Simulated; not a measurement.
Pair distribution function (total) of W (bcc), cell W54, started from the crystal [in the run: it stayed crystalline; mean temperature 295 K (target 300 K); density 18.81 g/cm³, volume +3 % from the start crystal's; one k-point, which a denser mesh shifts by -0.2 GPa in pressure and 0.09 eV/Å in forces], from MD at 295 K. Computed with PBE (plane waves, PAW). Volume per atom 16.23 Å³, mean pressure 0.0 GPa.

(r (Å), g(r)): (1.78, 0.00); (1.82, 0.00); (1.86, 0.00); (1.90, 0.00); (1.94, 0.00); (1.98, 0.00); (2.02, 0.00); (2.06, 0.00); (2.10, 0.00); (2.14, 0.00); (2.18, 0.00); (2.22, 0.00); (2.26, 0.00); (2.30, 0.00); (2.34, 0.00); (2.38, 0.00); (2.42, 0.00); (2.46, 0.00); (2.50, 0.00); (2.54, 0.00); (2.58, 0.03); (2.62, 0.36); (2.66, 1.81); (2.70, 5.49); (2.74, 9.05); (2.78, 9.11); (2.82, 5.48); (2.86, 1.95); (2.90, 0.49); (2.94, 0.08); (2.98, 0.01); (3.02, 0.05); (3.06, 0.35); (3.10, 1.57); (3.14, 3.80); (3.18, 5.29); (3.22, 4.62); (3.26, 2.44); (3.30, 0.73); (3.34, 0.15); (3.38, 0.02); (3.42, 0.00); (3.46, 0.00); (3.50, 0.00); (3.54, 0.00); (3.58, 0.00); (3.62, 0.00); (3.66, 0.00); (3.70, 0.00); (3.74, 0.00); (3.78, 0.00); (3.82, 0.00); (3.86, 0.00); (3.90, 0.00); (3.94, 0.00); (3.98, 0.00); (4.02, 0.00); (4.06, 0.00); (4.10, 0.00); (4.14, 0.00); (4.18, 0.00); (4.22, 0.00); (4.26, 0.00); (4.30, 0.01); (4.34, 0.09); (4.38, 0.48); (4.42, 1.67); (4.46, 3.54); (4.50, 5.04); (4.54, 4.43); (4.58, 2.55); (4.62, 0.96); (4.66, 0.22); (4.70, 0.04); (4.74, 0.01)

**Question.** From these data, give where the first shell ends and the number of neighbours in it.

**Answer.** first minimum near 3.0 Å (g down to about 0.01); 8.0 neighbours in the shell, from n = 4πρ∫r²g(r)dr.
